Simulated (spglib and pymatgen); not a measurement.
This cell was written in a non-standard basis with a shifted origin.

```
CELL_PARAMETERS angstrom
     -1.63620     4.16632   -13.26511
      4.31833    -3.33680    -3.05505
     -0.56265    -6.21548    -0.40839
ATOMIC_POSITIONS crystal
  Co 0.74939 0.03987 0.22601
  Co 0.24939 0.53987 0.72601
  Na 0.33376 0.12217 0.47705
  Na 0.62239 0.77867 0.48721
  Na 0.83376 0.28884 0.64371
  Na 0.12239 0.66687 0.98721
  Na 0.12239 0.05507 0.21081
  Na 0.62239 0.55507 0.09901
  Na 0.62239 0.16687 0.71081
  Na 0.12239 0.27867 0.59901
  Na 0.97612 0.51692 0.74896
  Na 0.97612 0.81314 0.15652
  Na 0.47612 0.01692 0.95274
  Na 0.47612 0.31314 0.24896
  Na 0.47612 0.60936 0.65652
  Na 0.83376 0.62217 0.97705
  Na 0.97612 0.10936 0.45274
  Na 0.33376 0.78884 0.14371
  O  0.60149 0.18777 0.07811
  O  0.29424 0.76916 0.49672
  O  0.52482 0.59778 0.33477
  O  0.52482 0.93111 0.66811
  O  0.29424 0.49502 0.04500
  O  0.79424 0.72088 0.54500
  O  0.29424 0.22088 0.77086
  O  0.79424 0.26916 0.27086
  O  0.10149 0.68777 0.57811
  O  0.79424 0.99502 0.99672
  O  0.02482 0.09778 0.83477
  O  0.02482 0.43111 0.16811
```

Q: Determine the space group and list the independent atoms.

A: Hexagonal, point group 6mm, Pearson symbol hP30; the primitive cell holds 30 atoms. Sites, in one of the equivalent choices of origin:

Space group P6₃cm (No. 185); a = 6.2542 Å, b = 6.2542 Å, c = 12.5253 Å, α = 90.00°, β = 90.00°, γ = 120.00°

```json
[
 {"atom": "Na", "site": "6c", "symmetry": "..m", "x": "0.2962", "y": "0.2962", "z": "0.7700"},
 {"atom": "Na", "site": "6c", "symmetry": "..m", "x": "0.3882", "y": "0.3882", "z": "0.1237"},
 {"atom": "Na", "site": "4b", "symmetry": "3..", "x": "0.3333", "y": "0.6667", "z": "0.4123"},
 {"atom": "Co", "site": "2a", "symmetry": "3.m", "x": "0.0000", "y": "0.0000", "z": "0.4967"},
 {"atom": "O", "site": "6c", "symmetry": "..m", "x": "0.2741", "y": "0.2741", "z": "0.9519"},
 {"atom": "O", "site": "4b", "symmetry": "3..", "x": "0.3333", "y": "0.6667", "z": "0.2213"},
 {"atom": "O", "site": "2a", "symmetry": "3.m", "x": "0.0000", "y": "0.0000", "z": "0.1446"}
]
```

Coordinates from mp-764233 of the Materials Project (computed, not measured). Analysis: spglib and pymatgen, 0.01 Å.
